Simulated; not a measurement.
**Unnamed-code run on a sheet of SnTe (4 atoms in the cell): self-consistent single point**

Method of the run: PBEsol, default PAW files made with PBE (plane waves; the unnamed code).

This input was run:

Input for the unnamed code:
```yaml
crystal:
  lattice:
    - [4.28331200, 0.00000000, 0.00000000]
    - [-2.14165600, 3.70945700, 0.00000000]
    - [0.00000000, 0.00000000, 19.49059000]
  atoms:
    - { symbol: Sn, position: [0.67217100, 0.32904200, 0.42559600] }
    - { symbol: Sn, position: [0.66646500, 0.33576500, 0.57467200] }
    - { symbol: Te, position: [0.32453800, 0.66454500, 0.35939200] }
    - { symbol: Te, position: [0.33682600, 0.67064800, 0.64034000] }
kpoints:
  mp_grid: { grid: [7, 7, 1] }
hamiltonian:
  xc: pbesol
  pseudopotentials: { kind: paw }
scf:
  occupations: { method: cold, width: 0.272 }
output:
  forces: true
  eigenvalues: true
  stress: true
```

Output, abridged:

```
WARN basis.ecutwfc = 420 eV, the default
WARN dft: RAYON_NUM_THREADS=1 ignored (pool sized by the plan → 1); use --threads N
Pseudopotentials: kind: paw
Pseudopotential: Sn, paw, valence charge 14
Pseudopotential: Te, paw, valence charge 16
Crystal: 4 atoms, lattice volume = 309.681 Å³
Basis set: ecut = 420 eV, 6035 PW (Γ), exchange–correlation on 60×60×270 points (8 copies of the dense FFT grid, shifted against one another)
Bands: 36, of which v1, the nominal top of the filled ones, is band 30 counted from 1 (29 counted from 0)
Symmetry: 1 space group operations
Space group: P1 (ITA 1), of the structure as read, at distance tolerance 6.8e-5 Å
k-points: 25 of 49 (time reversal used)
PAW frozen core: Sn, regenerated for the run's functional, and the local potential with it
PAW frozen core: Te, regenerated for the run's functional, and the local potential with it
Initial density: superposition of atomic densities (neutral atoms: chi_scale 0, normalization atom), corrected by the library's trained network
Initial wavefunctions: pseudopotential atomic-orbital guess
Eigensolver: davidson
Functional: x = pbesol(κ = 0.804, μ = 0.12345679012345678), c = pbesol(β = 0.046)
SCF iter   1: F=—  HF=-25701.800027 eV  |F-HF|=—  |Δ(HF+E_count)|=         —  Δρ=2.35e-3  dr2=3.90e-2  ethr=1.77e-3  ⟨swp⟩=7.8  Hψ=4135  notcnv=0
all-band conjugate gradients solve this SCF's bands
preconditioner: auto → LDOS
SCF iter   2: F=—  HF=-25701.800535 eV  |F-HF|=—  |Δ(HF+E_count)|=   5.08e-4  S|Δr|=    0.00e0  Δρ=1.87e-3  dr2=1.37e-2  ethr=6.49e-5  ⟨swp⟩=2.0  Hψ=1868  notcnv=0  defer=3
SCF iter   3: F=—  HF=-25701.796792 eV  |F-HF|=—  |Δ(HF+E_count)|=   3.74e-3  S|Δr|=    0.00e0  Δρ=4.99e-4  dr2=1.95e-3  ethr=2.29e-5  ⟨swp⟩=2.0  Hψ=1632  notcnv=0  defer=3
SCF iter   4: F=—  HF=-25701.796557 eV  |F-HF|=—  |Δ(HF+E_count)|=   2.34e-4  S|Δr|=    0.00e0  Δρ=1.31e-4  dr2=2.18e-4  ethr=3.24e-6  ⟨swp⟩=2.0  Hψ=1544  notcnv=0  defer=3
SCF iter   5: F=—  HF=-25701.796550 eV  |F-HF|=—  |Δ(HF+E_count)|=   6.99e-6  S|Δr|=    0.00e0  Δρ=5.31e-5  dr2=1.58e-5  ethr=3.64e-7  ⟨swp⟩=3.0  Hψ=1545  notcnv=0  defer=3
SCF iter   6: F=—  HF=-25701.796481 eV  |F-HF|=—  |Δ(HF+E_count)|=   6.94e-5  S|Δr|=    0.00e0  Δρ=1.10e-5  dr2=1.49e-6  ethr=2.63e-8  ⟨swp⟩=2.0  Hψ=1388  notcnv=0  defer=3
SCF iter   7: F=—  HF=-25701.796481 eV  |F-HF|=—  |Δ(HF+E_count)|=   4.51e-7  S|Δr|=    0.00e0  Δρ=5.17e-6  dr2=1.06e-7  ethr=2.49e-9  ⟨swp⟩=3.0  Hψ=1701  notcnv=0  defer=3
SCF iter   8: F=-25701.796481 eV  HF=-25701.796481 eV  |F-HF|=1.85e-9  |Δ(HF+E_count)|=  6.37e-10  S|Δr|=    0.00e0  Δρ=1.57e-6  dr2=1.96e-8  ethr=1.67e-10  ⟨swp⟩=12.4  Hψ=4368  notcnv=0
SCF 1 converged in 8 iterations: F = -25701.796481 eV  dr2 = 1.96e-8
SCF converged after 8 iterations
Stability not checked (fill_not_monotonic)
Free energy (F): -25701.796481 eV
Harris-Foulkes:  -25701.796481 eV  (|F-HF|=1.85e-9)
Internal energy: -25701.782788 eV  (E = F + TS)
E sigma→0 (E₀):  -25701.791917 eV
Entropy (-TS):   -0.013694 eV (-3.423 meV/atom)
Fermi energy:    1.469162 eV
--- Per-component energies (eV) ---
  E_band       = -1214.711849
  E_kinetic    = 740.687786
  E_local      = -28594.780439  (includes V_loc(G=0)·N_el)
  E_nonlocal   = -676.386602
  E_hartree    = 14592.478408
  E_xc         = -1007.937560
  E_vxc        = -405.121051  (∫ρ·V_xc dr)
  E_paw        = -17296.070311  (= ΣΔE_a)
  E_vpaw       = -1464.069772  (= ΣTr[D̂ρ^β])
  E_aug_tail   = -0.000395  (compensation charges beyond the density's cutoff)
  E_ewald      = 6538.907015
  E_core_change = 1.319310  (= ΣΔE_core)
  E_smearing   = -0.013694  (= −TS)
  E_closure    = -0.000000  (closes the sum)
  Σ components = -25701.796481   (vs F -25701.796481, Δ=0.00e0)
--- Forces (eV/Å), atoms counted from 1 ---
  atom   1  Sn    -0.38270131     0.01586327     0.39396416
  atom   2  Sn     0.07972357     0.04508743    -0.41908416
  atom   3  Te     0.38233946    -0.03931993    -1.51707205
  atom   4  Te    -0.07936297    -0.02163054     1.54219449
  max |Σ_I F_I| component: 2.44e-6 eV/Å
--- Stress (GPa, compression-positive) ---
        2.682642       0.243721      -0.307256
        0.243721       2.792741       0.047188
       -0.307256       0.047188       3.722109
  P = ⅓ Tr σ = 3.0658 GPa (30.658 kbar)
  The stress holds the Pulay correction. Without it, at fixed plane waves, as pw.x and ABINIT print it: P = 3.0521 GPa
--- Band table (eV; the first three rows and the last of 25) ---
  k-point 0: bands = ["-35.9628", "-35.9623", "-35.9558", "-35.9535", "-35.9026", "-35.9006", "-35.8991", "-35.8880", "-35.8772", "-35.8707", "-20.6227", "-20.5530", "-20.5495", "-20.5169", "-20.5152", "-20.5076", "-20.5068", "-20.4406", "-20.4375", [...]
  k-point 1: bands = ["-35.9628", "-35.9620", "-35.9556", "-35.9533", "-35.9027", "-35.9007", "-35.8991", "-35.8881", "-35.8770", "-35.8706", "-20.6211", "-20.5562", "-20.5499", "-20.5190", "-20.5129", "-20.5079", "-20.5050", "-20.4421", "-20.4383", [...]
  k-point 2: bands = ["-35.9627", "-35.9613", "-35.9552", "-35.9529", "-35.9028", "-35.9008", "-35.8991", "-35.8882", "-35.8766", "-35.8702", "-20.6173", "-20.5651", "-20.5495", "-20.5252", "-20.5094", "-20.5062", "-20.5000", "-20.4457", "-20.4395", [...]
  k-point 24: bands = ["-35.9620", "-35.9614", "-35.9553", "-35.9522", "-35.9027", "-35.9009", "-35.8994", "-35.8882", "-35.8763", "-35.8700", "-20.6147", "-20.5702", "-20.5498", "-20.5283", "-20.5089", "-20.5033", "-20.4980", "-20.4473", [...]
```

The run converged in 8 iterations.

The starting cell was generated: these elements placed on a structure prototype, without a prior relaxation; it need not be a known phase or ordering of this composition. Its atoms were displaced at random. Spin-orbit coupling is off. Forces in this geometry exceed 1 eV/Å.
